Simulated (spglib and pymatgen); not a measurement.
Film: NdN, Fm-3m (No. 225), a = b = c = 5.1567 Å, α = β = γ = 90.00°.

Substrate: Cu, Fm-3m (No. 225), a = b = c = 3.5774 Å, α = β = γ = 90.00°; face (111).

Q: How well do low-index faces of NdN match Cu (111)? Give a small common cell within about 3 % in length and 1 % in angle.

A: This is not unique; one that fits is lattice matching after Zur and McGill, cells up to 250 Å², about 3 % in length and 1 % in angle, strain as put on the film; geometry alone, chemistry at the interface ignored.

```
film face  film meshes  substrate meshes  area (Å²)  side 1 (Å)  side 2 (Å)  angle (°)  strain 1 (%)  strain 2 (%)
---------  -----------  ----------------  ---------  ----------  ----------  ---------  ------------  ------------
(001)                5                12       66.5        5.06       13.39       79.1          -1.9          +1.8
(110)                6                20      110.8        8.76       12.65       90.0          -1.9          +0.1
(111)                9                19      105.3       11.03       11.03       60.0          +0.8          +0.8
(211)                5                28      155.2        8.76       17.71       90.0          -1.9          -2.9
```

Cu: Structure: Materials Project mp-30, relaxed with DFT.

Coordinates from mp-2599 of the Materials Project (computed, not measured). Analysis: spglib and pymatgen, 0.01 Å.
